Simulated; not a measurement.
Job for the program: R-PBE0/def2-TZVPP on CH4O2Pb (SMILES C[O][Pb][OH]), a point of a torsion scan. Elements past Kr take the def2 small-core potentials; no spin–orbit coupling.

Input for the program:
```yaml
crystal:
  periodic: [false, false, false]
  atoms:
    - {symbol: C, position_ang: [-1.52033225, 0.11822969, 0.37843244]}
    - {symbol: O, position_ang: [-0.60077690, 1.14020099, 0.21203958]}
    - {symbol: Pb, position_ang: [-0.07328865, 2.86743399, -0.83376869]}
    - {symbol: O, position_ang: [-1.57054152, 3.17009067, -2.29161144]}
    - {symbol: H, position_ang: [-1.90286303, -0.24807875, -0.58285670]}
    - {symbol: H, position_ang: [-2.37524249, 0.46083757, 0.97572091]}
    - {symbol: H, position_ang: [-1.04694267, -0.71977444, 0.90545120]}
    - {symbol: H, position_ang: [-2.34965119, 2.65056480, -2.46472379]}
basis:
  gaussian:
    orbitals: def2-TZVPP
hamiltonian:
  xc: {name: PBE0}
scf: {lower_state_search: off}
```

The head of its log:

```
WARN dft: RAYON_NUM_THREADS=1 ignored (pool sized by the plan → 1); use --threads N
Functional definition: PBE0
these checks for a lower state are left out or cut short: stability, starts, cluster_reference, orbital_swaps, neighbouring_geometries, increment
integrals: 0.10 GiB planned
1148 factors; their error is unknown
mean field: 0.91 GiB planned
mean field evaluation 1: about -10427.9948 eV, gradient 8.5e1 eV
mean field evaluation 2: about -10354.0784 eV, gradient 1.9e2 eV
```

Question: What total energy does the run end on?

Answer: -383.7298 hartree.
